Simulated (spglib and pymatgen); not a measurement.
Space group Pmmn, origin choice 1 (No. 59); a = 3.5305 Å, b = 3.9516 Å, c = 9.3059 Å, α = 90.00°, β = 90.00°, γ = 90.00°

```json
[
 {"atom": "Ti", "site": "2b", "symmetry": "mm2", "x": "0.5000", "y": "0.0000", "z": "0.0757"},
 {"atom": "I", "site": "2a", "symmetry": "mm2", "x": "0.0000", "y": "0.0000", "z": "0.3118"},
 {"atom": "N", "site": "2a", "symmetry": "mm2", "x": "0.0000", "y": "0.0000", "z": "0.9665"}
]
```

Problem. Generate every atomic position in the conventional cell.

Solution. 6 atoms, in fractional coordinates:

```json
[
 {"atom": "Ti", "x": "0.0000", "y": "0.5000", "z": "0.9243"},
 {"atom": "Ti", "x": "0.5000", "y": "0.0000", "z": "0.0757"},
 {"atom": "I", "x": "0.0000", "y": "0.0000", "z": "0.3118"},
 {"atom": "I", "x": "0.5000", "y": "0.5000", "z": "0.6882"},
 {"atom": "N", "x": "0.0000", "y": "0.0000", "z": "0.9665"},
 {"atom": "N", "x": "0.5000", "y": "0.5000", "z": "0.0335"}
]
```

Coordinates from mp-27848 of the Materials Project (computed, not measured). By spglib and pymatgen, symprec 0.01 Å.
